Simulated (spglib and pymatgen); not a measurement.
A powder of Lu(CuO$_{2}$)$_{2}$ is tetragonal.

Simulated powder pattern, Cu Kα, λ = 1.54184 Å (kinematic, ideal powder, no thermal factors, no anomalous dispersion; the 18 strongest lines at most, above 1 %, up to 2θ = 90°):

| 2θ (°) | I/Imax (%) |
|---|---|
| 18.57 | 20 |
| 29.62 | 63 |
| 32.33 | 17 |
| 32.69 | 53 |
| 37.54 | 100 |
| 37.64 | 20 |
| 50.78 | 15 |
| 51.02 | 23 |
| 55.99 | 30 |
| 57.88 | 17 |
| 61.12 | 21 |
| 61.49 | 29 |
| 63.63 | 8.9 |
| 67.67 | 9.7 |
| 77.20 | 11 |
| 81.08 | 10 |
| 82.29 | 7.8 |
| 89.49 | 7.8 |

**Question.** What lattice and cell parameters give these lines?

**Answer.** Centring I, a = 5.538 Å, b = 5.538 Å, c = 9.458 Å, α = 90.00°, β = 90.00°, γ = 90.00°. Lines: 18.57° (101), 29.62° (112), 32.33° (200), 32.69° (103), 37.54° (121)+(211), 37.64° (202), 50.78° (204), 51.02° (105), 55.99° (312)+(132), 57.88° (303), 61.12° (231)+(321), 61.49° (224), 63.63° (116), 67.67° (400), 77.20° (413)+(143), 81.08° (217)+(127), 82.29° (136)+(316), 89.49° (145)+(415). The structure behind the pattern has space group I4₁/a, origin choice 1 (No. 88); the lines alone need not fix it.

Structure: Materials Project mp-754674, relaxed with DFT. (spglib and pymatgen; tolerance 0.01 Å.)
